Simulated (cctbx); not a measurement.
**Diagnosing a refinement**

Cell a = 17.0300 Å, b = 8.6580 Å, c = 4.2910 Å, α = 90.00°, β = 104.33°, γ = 90.00°; space group C2/m (no. 12).

The data are simulated with cctbx, not measured: Mo Kα, λ = 0.71073 Å, to d = 0.8 Å, 80 % of the full sphere, strongest reflection 5000 counts, noise from counting, a 1.5 % proportional error and a noise floor of 2 counts (s.d.); no absorption, and some extinction, which the refinements don't model.

An isotropic refinement with weights 1/σ² prints:

```text
Rint 0.039, 665 unique reflections to 0.80 A
cycle     R1     wR2    GooF  max shift (A)
   1  0.8352  0.9854  20.365   0.60755
   4  0.0272  0.0572   1.181   0.00001
final R1 0.0272 wR2 0.0572 GooF 1.181  parameters 19  data/parameter 35.0
atom        x        y        z      Ueq    occ   su(xyz)  su(Uiso or U11)
Os1    0.85305  0.74399  0.36449   0.0043  1.000  0.00012  0.0002
Dy1    0.79382  0.50000  0.78760   0.0037  1.000  0.00022  0.0002
Dy2    0.00000  0.26325  0.00000   0.0076  1.000  0.00011  0.0002
Ge1    0.79354  0.85097  0.79319   0.0077  1.000  0.00037  0.0003
Ge2    0.57324  0.00000  0.58378   0.0098  1.000  0.00052  0.0004
Ge3    0.93242  0.00000  0.44445   0.0064  1.000  0.00049  0.0004
difference map: max 3.01 min -4.21 rms 0.66
Q1    0.1505  0.2301  0.5306    8    3.31  0.52 A from Os1
Q2    0.1485  0.2554  0.7522    8    2.93  0.49 A from Os1
Q3    0.1401  0.3187  0.6857    8    2.71  0.61 A from Os1
Q4    0.1217  0.0000  0.4727    4    2.63  1.07 A from Ge3
Q5    0.0051  0.5000  0.2548    4    2.57  1.59 A from Ge2
Q6    0.0439  0.5000  0.6070    4    2.23  0.53 A from Ge2
```

**Question.** Can this result stand? If not, what is the likely fault?

It can stand. The set-up had a fault (start far from the minimum), but the refinement still reached the right minimum: R1 = 0.0272, wR2 = 0.0572, GooF = 1.18 against R1 = 0.0272, wR2 = 0.0572, GooF = 1.18 for the right model.

The compound is DyGe2Os. The right model at the same level gives:

```text
Rint 0.039, 665 unique reflections to 0.80 A
cycle     R1     wR2    GooF  max shift (A)
   1  0.2255  0.4359   9.009   0.09076
   2  0.0272  0.0572   1.181   0.00009
final R1 0.0272 wR2 0.0572 GooF 1.181  parameters 19  data/parameter 35.0
atom        x        y        z      Ueq    occ   su(xyz)  su(Uiso or U11)
Os1    0.85305  0.74399  0.36449   0.0043  1.000  0.00012  0.0002
Dy1    0.79382  0.50000  0.78760   0.0037  1.000  0.00022  0.0002
Dy2    0.00000  0.26325  0.00000   0.0076  1.000  0.00011  0.0002
Ge1    0.79354  0.85097  0.79319   0.0077  1.000  0.00037  0.0003
Ge2    0.57324  0.00000  0.58378   0.0098  1.000  0.00052  0.0004
Ge3    0.93242  0.00000  0.44445   0.0064  1.000  0.00049  0.0004
difference map: max 3.01 min -4.21 rms 0.66
Q1    0.1505  0.2301  0.5306    8    3.31  0.52 A from Os1
Q2    0.1485  0.2554  0.7522    8    2.93  0.49 A from Os1
Q3    0.1401  0.3187  0.6857    8    2.71  0.61 A from Os1
Q4    0.1217  0.0000  0.4727    4    2.63  1.07 A from Ge3
Q5    0.0051  0.5000  0.2548    4    2.57  1.59 A from Ge2
Q6    0.0439  0.5000  0.6070    4    2.23  0.53 A from Ge2
```

The model was made for the exercise: a known structure type with other elements put in, its volume estimated, not relaxed; displacement parameters are assumed.

What the underlying runs cost (cctbx, DyGe2Os), all on 1 thread of Arm Neoverse V2, shared host:

| run | wall time |
| --- | --- |
| refinement | 0.36 s |
| refinement (altered settings) | 0.46 s |

[Middle refinement cycles are left out of these outputs.]

[Logs are printed without paths, hosts, clocks, repeated set-up lines and the standing remarks that a program may print on its own settings, such as how far it seeks lower states.]
